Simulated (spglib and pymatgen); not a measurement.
# HoN structure problem

Consider the following.

```xyz
2
Lattice="0.0000 2.4276 2.4276 2.4276 0.0000 2.4276 2.4276 2.4276 0.0000" Properties=species:S:1:pos:R:3 pbc="T T T"
Ho     0.0000     0.0000     0.0000
N      2.4276     2.4276     2.4276
```

Problem. What is the symmetry of this crystal? Give space group, standard cell and sites.

Solution. Cubic, point group m-3m, Pearson symbol cF8, rock salt structure; the primitive cell holds 2 atoms. Sites, in one of the equivalent choices of origin:

Space group Fm-3m (No. 225); a = b = c = 4.855 Å, α = β = γ = 90.00°

```json
[
 {"atom": "Ho", "site": "4a", "symmetry": "m-3m", "x": "0.0000", "y": "0.0000", "z": "0.0000"},
 {"atom": "N", "site": "4b", "symmetry": "m-3m", "x": "0.5000", "y": "0.5000", "z": "0.5000"}
]
```

Coordinates from mp-883 of the Materials Project (computed, not measured). Worked out with spglib and pymatgen to 0.01 Å.
